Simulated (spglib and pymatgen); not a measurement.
Simulated powder pattern, Cu Kα1, λ = 1.54056 Å (kinematic, ideal powder, no thermal factors, no anomalous dispersion; the 14 strongest lines at most, above 1 %, up to 2θ = 90°):

```csv
2θ (°),I/Imax (%)
23.22,38
26.68,5.7
28.26,100
41.77,46
42.19,4.0
45.98,3.8
47.98,37
48.34,15
53.96,17
56.62,11
65.47,8.7
77.32,7.4
85.15,7.4
89.54,3.8
```

Task: To which candidate does the pattern belong?
A) Cu5(AsO5)2, P-1 (No. 2), a = 5.1338 Å, b = 6.2541 Å, c = 6.2838 Å, α = 100.60°, β = 96.44°, γ = 95.15°
B) Cu7As6Se13, R3, hexagonal axes (No. 146), a = b = 13.6612 Å, c = 11.4822 Å, α = β = 90.00°, γ = 120.00°
C) CuSeO4, Pnma (No. 62), a = 8.8361 Å, b = 6.7086 Å, c = 4.9774 Å, α = β = γ = 90.00°
D) Cu(Mo3Se4)2, R-3, hexagonal axes (No. 148), a = b = 9.7987 Å, c = 11.0455 Å, α = β = 90.00°, γ = 120.00°

Result: B, Cu7As6Se13, R3, hexagonal axes (No. 146), a = b = 13.6612 Å, c = 11.4822 Å, α = β = 90.00°, γ = 120.00°

Other candidates: Cu(Mo3Se4)2, DFT-relaxed, Materials Project mp-1104894; CuSeO4, DFT-relaxed, Materials Project mp-554040; Cu5(AsO5)2, DFT-relaxed, Materials Project mp-1105463.

Structure: Materials Project mp-540665, relaxed with DFT. (spglib and pymatgen; tolerance 0.01 Å.)
